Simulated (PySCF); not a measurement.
Gas-phase reaction: 2 TaCl4NH2 = TaCl3NH + NH + TaCl5 + 2 H

Energies from PySCF, thermal terms from the rigid-rotor harmonic-oscillator model, ideal gas at 1 bar. † marks an energy on the PBE0/def2-TZVP geometry and frequencies; other levels use their own. MP2 and CCSD(T) freeze the core. Open shells (unrestricted): NH (multiplicity 3), H (multiplicity 2); the rest are closed-shell singlets. B3LYP is the form with VWN-RPA correlation. Ta: scalar-relativistic def2 core potential, no spin-orbit coupling. TaCl4NH2, TaCl3NH: computed as isolated molecules; such fragments, hydroxides, amides, oligomers or adducts are transient or little studied in the gas. MP2 isn't extrapolated to the basis-set limit; its ΔH°(298 K) is 856.6 kJ in def2-SVP and 906.6 kJ in def2-TZVPP. CCSD(T) isn't extrapolated to the basis-set limit. The harmonic model lacks anharmonicity and excited electronic states, which grow with temperature; levels with a mode under 35 cm⁻¹ are left out. Soft modes under 120 cm⁻¹ make the harmonic entropy rough for TaCl4NH2, TaCl3NH, TaCl5.

```csv
level,"ΔE electronic, kJ","ΔH°(298 K), kJ","ΔS°(298 K), J/K","ΔG°(1000 K), kJ"
B3LYP/def2-TZVP†,978,912,362,542
BLYP/def2-TZVP†,962,896,362,525
CCSD(T)/def2-SVP†,940,875,362,504
M06-2X/def2-TZVP†,1010,944,362,574
MP2/def2-SVP†,922,857,362,486
MP2/def2-TZVPP†,972,907,362,536
PBE/def2-SVP,995,933,358,566
PBE/def2-TZVP†,987,921,362,551
PBE0/def2-QZVP†,986,920,362,550
PBE0/def2-SVP†,988,922,362,552
PBE0/def2-TZVP,980,915,362,544
```
ΔH° is lowest at MP2/def2-SVP† and highest at M06-2X/def2-TZVP†. No reference value is set beside these.
